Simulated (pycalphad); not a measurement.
Source of the numbers: pycalphad with the COST 507 light-alloy database (1999); pressure 1 atm. These are 1990s assessments: newer ones move some temperatures and phases. Phase fractions are per mole of atoms. Kinetics are ignored, which matters at the lower temperatures.

Question: Give the equilibrium state of Cu-43.27Al (at.%) at 617 °C.

Answer: ALCU_EPSILON, fraction 0.826, with 44.0 Al at.%; ALCU_DELTA, fraction 0.174, with 40.0 Al at.%.

Question: Give the equilibrium state of Cu-43.27Al (at.%) at 297 °C.

Answer: ALCU_ZETA, fraction 0.654, with 45.0 Al at.%; ALCU_DELTA, fraction 0.346, with 40.0 Al at.%.

Database names, with the compositions (at.%) that they take in these runs: ALCU_EPSILON: Cu 56 Al 43; ALCU_DELTA: Cu 60 Al 40; ALCU_ZETA: Cu 55 Al 45.
